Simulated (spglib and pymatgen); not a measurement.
SnIr: one structure

```
CELL_PARAMETERS angstrom
      3.99409     0.00000     0.00000
     -1.99704     3.45898     0.00000
      0.00000     0.00000     5.64292
ATOMIC_POSITIONS crystal
  Sn 0.66667 0.33333 0.75000
  Sn 0.33333 0.66667 0.25000
  Ir 0.00000 0.00000 0.50000
  Ir 0.00000 0.00000 0.00000
```

**Question.** Give the reciprocal lattice vectors (with 2π) and the volume of the Brillouin zone.

**Answer.** rows in 1/Å:
```
1.5731  0.9082  0.0000
0.0000  1.8165  0.0000
0.0000  0.0000  1.1135
```

Zone volume 3.182 Å⁻³.

**Question.** Reduce the Γ-centred 18×18×8 Monkhorst–Pack mesh by symmetry and time reversal: how many points are left?

**Answer.** 185 of 2592.

Structure: Materials Project mp-20033, relaxed with DFT. Worked out with spglib and pymatgen to 0.01 Å.
